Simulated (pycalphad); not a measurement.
An equivalent pycalphad script:

```python
from pycalphad import Database, equilibrium, calculate, variables as v
import numpy as np
db = Database('COST507.tdb')
comps = ['SN', 'ZN', 'VA']
phases = ['BCT_A5', 'HCP_ZN', 'LIQUID']
eq = equilibrium(db, comps, phases, {v.X('ZN'): 0.584, v.T: np.arange(900, 299, -20), v.P: 101325, v.N: 1}, output=['HM', 'SM'])
```

Computed with pycalphad from the COST 507 light-alloy database (1999), at 1 atm. These are 1990s assessments: newer ones move some temperatures and phases. Phase fractions are per mole of atoms.

Results at three of the temperatures:

```
T = 880.00 K, P = 101325 Pa, N = 1 mol of atoms
G = -57445 J/mol, H = 26954 J/mol, S = 95.91 J/(mol K)  (SER reference)
chemical potentials (J/mol): Sn -66292, Zn -51143
phase             fraction      x(Sn)      x(Zn)
LIQUID              1.0000     0.4160     0.5840
```

```
T = 480.00 K, P = 101325 Pa, N = 1 mol of atoms
G = -23222 J/mol, H = 9128 J/mol, S = 67.40 J/(mol K)  (SER reference)
chemical potentials (J/mol): Sn -26070, Zn -21194
phase             fraction      x(Sn)      x(Zn)
HCP_ZN              0.5117   0.000538     0.9995
LIQUID              0.4883     0.8514     0.1486
```

```
T = 300.00 K, P = 101325 Pa, N = 1 mol of atoms
G = -13682 J/mol, H = 54 J/mol, S = 45.79 J/(mol K)  (SER reference)
chemical potentials (J/mol): Sn -15358, Zn -12489
phase             fraction      x(Sn)      x(Zn)
HCP_ZN              0.5834   2.04e-06     1.0000
BCT_A5              0.4166     0.9986     0.0014
```

Changes of the phase set, refined by bisection:

```
T (°C)       phases above         phases below
------  -----------------  -------------------
350.9              liquid    hcp (Zn) + liquid
198.5   hcp (Zn) + liquid  bct (Sn) + hcp (Zn)
```

HCP_ZN is hcp (Zn); BCT_A5 is bct (Sn).
